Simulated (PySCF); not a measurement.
Gas-phase reaction: 3 C3H8 + C3H6 (cyclic) ⇌ 3 C4H10 (isobutane)

Computed with PySCF (xtb for GFN2) and rigid-rotor harmonic-oscillator thermochemistry at 1 bar. Table values come from the NASA 1993 polynomials. † marks an energy on the PBE0/def2-TZVP geometry and frequencies; other levels use their own. 6-31G* has spherical d functions here. All species are closed-shell singlets.

```tsv
level	ΔH°(298 K), kJ
table	-144.2
BLYP/def2-TZVP†	___
GFN2-xTB	___
HF/6-31G*	-117.5
HF/def2-TZVP†	-109.1
PBE/def2-SVP	___
PBE0/def2-SVP†	-128.4
r2SCAN/def2-TZVP†	___
ωB97M-V/def2-TZVP†	-136.1
```

Q: Fill in the missing entries.

A: 
- BLYP/def2-TZVP†, ΔH°(298 K), kJ: -98.0
- GFN2-xTB, ΔH°(298 K), kJ: -129.4
- PBE/def2-SVP, ΔH°(298 K), kJ: -122.8
- r2SCAN/def2-TZVP†, ΔH°(298 K), kJ: -131.0
